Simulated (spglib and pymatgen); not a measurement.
```cif
data_Ce20Sn12
_chemical_formula_sum 'Ce20 Sn12'
_space_group_name_H-M_alt 'I4/mcm'
_space_group_IT_number 140
_space_group_name_Hall '-I 4 2c'
_cell_length_a 12.63867
_cell_length_b 12.63867
_cell_length_c 6.26613
_cell_angle_alpha 90.000
_cell_angle_beta 90.000
_cell_angle_gamma 90.000
loop_
_atom_site_label
_atom_site_type_symbol
_atom_site_symmetry_multiplicity
_atom_site_Wyckoff_symbol
_atom_site_fract_x
_atom_site_fract_y
_atom_site_fract_z
_atom_site_occupancy
Ce1 Ce 16 k 0.21940 0.08368 0.00000 1
Ce2 Ce 4 b 0.00000 0.50000 0.25000 1
Sn1 Sn 8 h 0.15985 0.34015 0.00000 1
Sn2 Sn 4 a 0.00000 0.00000 0.25000 1
```

Task: Do the factor-group analysis of the Γ-point phonons.

Result: Point group 4/mmm, 16 atoms in the primitive cell, 48 modes. Γ = 3A1g + 4A2g + 3B1g + 4B2g + 5Eg + A1u + 4A2u + 2B1u + B2u + 8Eu. Acoustic: A2u + Eu. IR active: 3A2u + 7Eu. Raman active: 3A1g + 3B1g + 4B2g + 5Eg. Silent: 4A2g + A1u + 2B1u + B2u. (Labels as in phonopy's character tables, standard setting.)

Task: Which tensor components does the point group allow?

Result: 
- Point group: 4/mmm
- Centre of inversion: yes
- Chiral (Sohncke) group: no
- Spontaneous polarisation: forbidden
- Dielectric tensor: 2 independent; non-zero ε11, ε22, ε33
- Piezoelectric tensor: all zero
- Elastic tensor: 6 independent; non-zero C11, C12, C13, C22, C23, C33, C44, C55, C66

(Cartesian frame: a along x, b in the xy plane; Voigt indices.)

Coordinates from mp-637308 of the Materials Project (computed, not measured). By spglib and pymatgen, symprec 0.01 Å.
